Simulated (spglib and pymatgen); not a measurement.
## SrHI: a form to analyse

A powder of SrHI is tetragonal.

Simulated powder pattern, Cu Kα1, λ = 1.54056 Å (kinematic, ideal powder, no thermal factors, no anomalous dispersion; the 18 strongest lines at most, above 1 %, up to 2θ = 90°):

| 2θ (°) | I/Imax (%) |
|---|---|
| 19.50 | 23 |
| 22.90 | 12 |
| 28.58 | 100 |
| 29.42 | 67 |
| 35.54 | 21 |
| 36.25 | 10 |
| 42.10 | 27 |
| 45.08 | 25 |
| 46.79 | 9.0 |
| 50.09 | 7.6 |
| 51.67 | 38 |
| 59.16 | 9.3 |
| 61.05 | 8.3 |
| 63.37 | 18 |
| 68.76 | 7.9 |
| 69.20 | 12 |
| 69.21 | 6.0 |
| 84.01 | 9.4 |

### Question
What lattice and cell parameters give these lines?

### Answer
Centring P, a = b = 4.290 Å, c = 9.098 Å, α = β = γ = 90.00°. Lines: 19.50° (002), 22.90° (101), 28.58° (102), 29.42° (110)+(003), 35.54° (112), 36.25° (103), 42.10° (200)+(113), 45.08° (104), 46.79° (202), 50.09° (114)+(005), 51.67° (212), 59.16° (115)+(204), 61.05° (220), 63.37° (214), 68.76° (302), 69.20° (310)+(223), 69.21° (116), 84.01° (322). The structure behind the pattern has space group P4/nmm, origin choice 1 (No. 129); the lines alone need not fix it.

The structure is the DFT-relaxed one (GGA, GGA+U or r2SCAN) of Materials Project entry mp-24205. (spglib and pymatgen; tolerance 0.01 Å.)
